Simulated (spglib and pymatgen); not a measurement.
SrMgNiH₄: a form to analyse

The cell below is in an arbitrary setting: basis, origin, orientation and order of atoms are not standard.

```
SrMgNiH4
1.0
   -6.92001     6.92001     6.92001
   -6.92001     0.00000     0.00000
    6.92001     0.00000     6.92001
H Mg Ni Sr
16 4 4 4
Direct
  0.79359   0.05100   0.47923
  0.76386   0.60468   0.66444
  0.64537   0.49566   0.12745
  0.48411   0.44393   0.90720
  0.17510   0.11946   0.09046
  0.80085   0.49371   0.31071
  0.45485   0.91369   0.84770
  0.30085   0.37569   0.78145
  0.14537   0.99566   0.27567
  0.29359   0.84744   0.62745
  0.13811   0.78993   0.44419
  0.63811   0.73043   0.97345
  0.95485   0.33971   0.93646
  0.67510   0.25294   0.25320
  0.98411   0.69243   0.81844
  0.26386   0.41268   0.50170
  0.06778   0.95424   0.93085
  0.56778   0.84744   0.62745
  0.37118   0.04404   0.12745
  0.87118   0.54404   0.82405
  0.65997   0.58548   0.74647
  0.15997   0.84744   0.62745
  0.77899   0.22842   0.12745
  0.27899   0.72842   0.00843
  0.88148   0.84744   0.62745
  0.05748   0.67144   0.12745
  0.38148   0.69944   0.30345
  0.55748   0.17144   0.45145
```

Task: What is the symmetry of this crystal? Give space group, standard cell and sites.

Result: Cubic, point group 23, Pearson symbol cP28; the primitive cell holds 28 atoms. Sites, in one of the equivalent choices of origin:

Space group P2₁3 (No. 198); a = b = c = 6.9200 Å, α = β = γ = 90.00°

```csv
atom,site,symmetry,x,y,z
Sr,4a,.3.,0.3380,0.3380,0.3380
Mg,4a,.3.,0.6517,0.6517,0.6517
Ni,4a,.3.,0.0595,0.0595,0.0595
H,4a,.3.,0.9259,0.9259,0.9259
H,12b,1,0.0444,0.5814,0.2354
```

The structure is the DFT-relaxed one (GGA, GGA+U or r2SCAN) of Materials Project entry mp-643293. (spglib and pymatgen; tolerance 0.01 Å.)
